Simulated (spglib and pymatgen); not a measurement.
Space group R3m, hexagonal axes (No. 160); a = b = 4.2334 Å, c = 20.5289 Å, α = β = 90.00°, γ = 120.00°

```json
[
 {"atom": "Ti", "site": "3a", "symmetry": "3m", "x": "0.0000", "y": "0.0000", "z": "0.2462"},
 {"atom": "Ti", "site": "3a", "symmetry": "3m", "x": "0.0000", "y": "0.0000", "z": "0.7525"},
 {"atom": "Co", "site": "3a", "symmetry": "3m", "x": "0.0000", "y": "0.0000", "z": "0.8785"},
 {"atom": "Co", "site": "3a", "symmetry": "3m", "x": "0.0000", "y": "0.0000", "z": "0.3726"},
 {"atom": "Co", "site": "3a", "symmetry": "3m", "x": "0.0000", "y": "0.0000", "z": "0.6235"},
 {"atom": "Sn", "site": "3a", "symmetry": "3m", "x": "0.0000", "y": "0.0000", "z": "0.0053"},
 {"atom": "Sn", "site": "3a", "symmetry": "3m", "x": "0.0000", "y": "0.0000", "z": "0.4964"}
]
```

Question: Decompose the zone-centre vibrations into irreducible representations and say which are IR or Raman active.

Answer: Point group 3m, 7 atoms in the primitive cell, 21 modes. Γ = 7A1 + 7E. Acoustic: A1 + E. IR active: 6A1 + 6E. Raman active: 6A1 + 6E. Silent: none. (Labels as in phonopy's character tables, standard setting.)

Question: State what symmetry allows for the dielectric, piezoelectric and elastic tensors.

Answer: Point group: 3m
Centre of inversion: no
Chiral (Sohncke) group: no
Spontaneous polarisation: allowed, components z
Dielectric tensor: 2 independent; non-zero ε11, ε22, ε33
Piezoelectric tensor: 4 independent; non-zero d15, d16, d21, d22, d24, d31, d32, d33
Elastic tensor: 6 independent; non-zero C11, C12, C13, C14, C22, C23, C24, C33, C44, C55, C56, C66

(Cartesian frame: a along x, b in the xy plane; Voigt indices.)

Structure: Materials Project mp-1217124, relaxed with DFT. Worked out with spglib and pymatgen to 0.01 Å.
